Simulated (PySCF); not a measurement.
All values below come from PySCF with PBE0-D3(BJ)/def2-TZVP // PBE0-D3(BJ)/def2-SVP. Gas-phase values, no solvent. Excitations are Tamm–Dancoff values on a coarser integration grid. The basis has no diffuse functions, so Rydberg states are missing or too high.

Reference species (SMILES): `c1cc2ccccc2o1` (neutral, multiplicity 1).

```
Quantity          Result
---------------  -------
HOMO–LUMO gap    5.78 eV
S1–T1 gap (TDA)  1.59 eV
```

Changed species: `C1=[CH][AlH][c]2c1cccc2` (E = [AlH]; the reference has E = O).

Task: Give the shifts of the HOMO–LUMO gap and S1–T1 gap (TDA).

Result: the HOMO–LUMO gap decreases by 1.38 eV, to 4.40 eV; the S1–T1 gap (TDA) drops by 0.69 eV, to 0.90 eV.
